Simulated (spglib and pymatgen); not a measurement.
# Cs2Pd(IBr2)2 in I4/mmm

Space group I4/mmm (No. 139); a = b = 8.699 Å, c = 9.132 Å, α = β = γ = 90.00°

```json
[
 {"atom": "Cs", "site": "4d", "symmetry": "-4m2", "x": "0.0000", "y": "0.5000", "z": "0.2500"},
 {"atom": "Pd", "site": "2a", "symmetry": "4/mmm", "x": "0.0000", "y": "0.0000", "z": "0.0000"},
 {"atom": "I", "site": "4e", "symmetry": "4mm", "x": "0.0000", "y": "0.0000", "z": "0.3424"},
 {"atom": "Br", "site": "8h", "symmetry": "m.2m", "x": "0.2018", "y": "0.2018", "z": "0.0000"}
]
```

Question: Expand the sites to the full conventional cell.

Answer: 18 atoms, in fractional coordinates:

```csv
atom,x,y,z
Cs,0.0000,0.5000,0.2500
Cs,0.0000,0.5000,0.7500
Cs,0.5000,0.0000,0.2500
Cs,0.5000,0.0000,0.7500
Pd,0.0000,0.0000,0.0000
Pd,0.5000,0.5000,0.5000
I,0.0000,0.0000,0.3424
I,0.0000,0.0000,0.6576
I,0.5000,0.5000,0.1576
I,0.5000,0.5000,0.8424
Br,0.2018,0.2018,0.0000
Br,0.2018,0.7982,0.0000
Br,0.2982,0.2982,0.5000
Br,0.2982,0.7018,0.5000
Br,0.7018,0.2982,0.5000
Br,0.7018,0.7018,0.5000
Br,0.7982,0.2018,0.0000
Br,0.7982,0.7982,0.0000
```

The structure is the DFT-relaxed one (GGA, GGA+U or r2SCAN) of Materials Project entry mp-543024. (spglib and pymatgen; tolerance 0.01 Å.)
